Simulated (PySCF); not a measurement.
B(AsH2)(OH)(OMe) (CH6AsBO2), SMILES COB(O)[AsH2].

Geometry: r2SCAN-D4/def2-SVP. The structure was generated by enumeration, and PubChem lists no compound with its InChIKey, so it may never have been made. Other conformers were not sampled.

Vertical ionisation energy (IE) and electron affinity (EA) in eV. Rows of orbital energies are one-electron estimates. Where ΔSCF, EOM or ADC give a negative EA the extra electron is unbound and the value depends on the basis.

```
level                                          IE    EA
-------------------------------------------  ----  ----
−ε(HOMO), −ε(LUMO), B3LYP/def2-TZVP (PySCF)  6.99  0.11
−ε(HOMO), −ε(LUMO), PBE/def2-TZVP (PySCF)    6.06  0.68
```
